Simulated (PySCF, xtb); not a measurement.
trifluoroiodomethane (CF3I), SMILES FC(F)(F)I. Atoms are numbered in the order given.

```xyz
5

F     -1.0783    -0.6225    -1.6548
C      0.0000     0.0000    -1.2011
F      1.0783    -0.6225    -1.6548
F      0.0000     1.2451    -1.6548
I      0.0000     0.0000     0.9790
```
Charge 0, spin multiplicity 1.

Geometry: r2SCAN-D4/def2-SVP. The def2 effective core potentials stand for the cores of I; spin–orbit coupling is left out.

These are C-PCM-ωB97X/def2-SVP in PySCF values and carry that method's errors.

The values are the electrostatic part of the solvation free energy, E(continuum) − E(gas) at the gas-phase geometry, in a cavity of scaled van der Waals radii (PySCF's table); cavitation and dispersion terms are not included. In vacuum the orbital gap is 10.80 eV. The dipole moment in vacuum is 0.74 D.

Computed values in water (ε = 78.36), dichloromethane (ε = 8.93), n-hexane (ε = 1.88):
| solvent | ε | ΔG(elec) (kcal/mol) | dipole (D) | gap (eV) |
|---|---|---|---|---|
| water | 78.36 | -1.3 | 0.94 | 10.89 |
| dichloromethane | 8.93 | -1.1 | 0.92 | 10.88 |
| n-hexane | 1.88 | -0.6 | 0.82 | 10.84 |

For comparison, GFN2-xTB/ALPB(water) (xtb, at the GFN2-xTB geometry, all terms of that model) gives 0.9 kcal/mol.
